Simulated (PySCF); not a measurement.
Gas-phase reaction: 2 CH2Cl2 + 2 CHCl = 3 CHCl2 + CH3

Method: PySCF energies plus ideal-gas RRHO corrections (1 bar). † marks an energy on the PBE0/def2-TZVP geometry and frequencies; other levels use their own. MP2 and CCSD(T) freeze the core. 6-31G* has spherical d functions here. Open shells (unrestricted): CHCl2 (multiplicity 2), CH3 (multiplicity 2); the rest are closed-shell singlets. B3LYP is the form with VWN-RPA correlation. CHCl2: computed as isolated molecules; such fragments, hydroxides, amides, oligomers or adducts are transient or little studied in the gas. MP2 isn't extrapolated to the basis-set limit; its ΔH°(298 K) is -94.0 kJ in def2-SVP and -53.7 kJ in def2-TZVPP. CCSD(T) isn't extrapolated to the basis-set limit; its ΔH°(298 K) is -67.6 kJ in def2-SVP and -35.8 kJ in def2-TZVPP. The harmonic model lacks anharmonicity and excited electronic states, which grow with temperature; levels with a mode under 35 cm⁻¹ are left out. Warning, large T1 diagnostic: CHCl (CCSD(T)/def2-TZVPP†).

```csv
level,"ΔE electronic, kJ","ΔH°(298 K), kJ","ΔS°(298 K), J/K","ΔG°(2500 K), kJ"
B3LYP/6-31G*,-72,-81,27,-181
BLYP/def2-TZVP†,-57,-66,30,-177
CCSD(T)/def2-TZVPP†,-26,-36,30,-146
HF/def2-TZVP†,-167,-177,30,-288
M06-2X/def2-TZVP†,-40,-50,30,-160
MP2/def2-SVP†,-84,-94,30,-205
PBE/def2-SVP,-103,-111,29,-216
r2SCAN/def2-TZVP†,-137,-147,30,-258
LDA/def2-TZVP†,-79,-89,30,-200
ωB97X-V/def2-TZVP†,-53,-63,30,-173
```
ΔH° is lowest at HF/def2-TZVP† and highest at CCSD(T)/def2-TZVPP†. No reference value is set beside these.
